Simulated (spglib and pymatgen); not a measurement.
## ZnP$_{2}$H$_{4}$O$_{4}$ in Pmma

Space group Pmma (No. 51); a = 6.5575 Å, b = 5.4774 Å, c = 7.5065 Å, α = β = γ = 90.00°

```json
[
 {"atom": "Zn", "site": "2b", "symmetry": ".2/m.", "x": "0.0000", "y": "0.5000", "z": "0.0000"},
 {"atom": "H", "site": "4i", "symmetry": ".m.", "x": "0.0772", "y": "0.0000", "z": "0.2541"},
 {"atom": "H", "site": "4k", "symmetry": "m..", "x": "0.2500", "y": "0.2983", "z": "0.5094"},
 {"atom": "P", "site": "2e", "symmetry": "mm2", "x": "0.2500", "y": "0.0000", "z": "0.1417"},
 {"atom": "P", "site": "2f", "symmetry": "mm2", "x": "0.2500", "y": "0.5000", "z": "0.6278"},
 {"atom": "O", "site": "4k", "symmetry": "m..", "x": "0.2500", "y": "0.2377", "z": "0.0335"},
 {"atom": "O", "site": "4j", "symmetry": ".m.", "x": "0.0504", "y": "0.5000", "z": "0.7328"}
]
```

**Question.** Describe the stacking of atomic layers parallel to (100) and the surface mesh of an ideal cut.

**Answer.** Surface mesh 5.477 Å × 7.507 Å, angle 90.0°, area 41.12 Å². The stacking repeats (up to a lateral shift) every 6.558 Å. Layers (atoms within 0.1 Å grouped), per mesh:

```json
[
 {"layer": "1", "height (Å)": "0.00", "atoms": "H", "gap to next (Å)": "0.18"},
 {"layer": "2", "height (Å)": "0.18", "atoms": "O", "gap to next (Å)": "0.33"},
 {"layer": "3", "height (Å)": "0.51", "atoms": "Zn", "gap to next (Å)": "0.33"},
 {"layer": "4", "height (Å)": "0.84", "atoms": "O", "gap to next (Å)": "0.18"},
 {"layer": "5", "height (Å)": "1.01", "atoms": "H", "gap to next (Å)": "1.13"},
 {"layer": "6", "height (Å)": "2.15", "atoms": "H2 O2 P2", "gap to next (Å)": "1.13"},
 {"layer": "7", "height (Å)": "3.28", "atoms": "H", "gap to next (Å)": "0.18"},
 {"layer": "8", "height (Å)": "3.45", "atoms": "O", "gap to next (Å)": "0.33"},
 {"layer": "9", "height (Å)": "3.79", "atoms": "Zn", "gap to next (Å)": "0.33"},
 {"layer": "10", "height (Å)": "4.12", "atoms": "O", "gap to next (Å)": "0.18"},
 {"layer": "11", "height (Å)": "4.29", "atoms": "H", "gap to next (Å)": "1.13"},
 {"layer": "12", "height (Å)": "5.42", "atoms": "H2 O2 P2", "gap to next (Å)": "1.13"}
]
```

Coordinates from mp-697451 of the Materials Project (computed, not measured). Worked out with spglib and pymatgen to 0.01 Å.
